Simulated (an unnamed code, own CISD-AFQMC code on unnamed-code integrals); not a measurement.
H4Si2, SMILES `[SiH][SiH3]` (charge 0, multiplicity 1).

Cartesian coordinates (Å):
```xyz
6

Si     1.6720    -0.5845     0.6635
Si    -0.5808     0.0131     0.1027
H      2.1302     0.1374    -0.5983
H     -0.7069     1.4855    -0.0749
H     -0.9211    -0.6371    -1.1943
H     -1.5933    -0.4143     1.1013
```
Charge 0, spin multiplicity 1.

Frozen-core correlation energies in cc-pVDZ at a geometry from B3LYP-D3(BJ)/def2-TZVP, on an HF energy of -580.11558 Ha (<S^2> = 0.00, restricted and unstable towards unrestricted orbitals). Wave-function levels are from the unnamed code, the walk from an own CISD-AFQMC code on the unnamed code integrals (time step 0.005/Ha, trial state from CCSD amplitudes, largest double 0.09).

```json
[
 {"level": "MP2", "correlation energy (mHa)": "-187.0"},
 {"level": "CCSD", "correlation energy (mHa)": "-235.8"},
 {"level": "CCSD(T)", "correlation energy (mHa)": "-241.9"},
 {"level": "CCSDT(Q)", "correlation energy (mHa)": "-243.4"}
]
```

Q: What correlation energy does phaseless AFQMC give, and where does it lie among these levels?

A: -243.0 ± 0.3 mHa (one standard error). AFQMC minus each level: MP2 -56.1 mHa, CCSD -7.2 mHa, CCSD(T) -1.2 mHa, CCSDT(Q) +0.4 mHa.
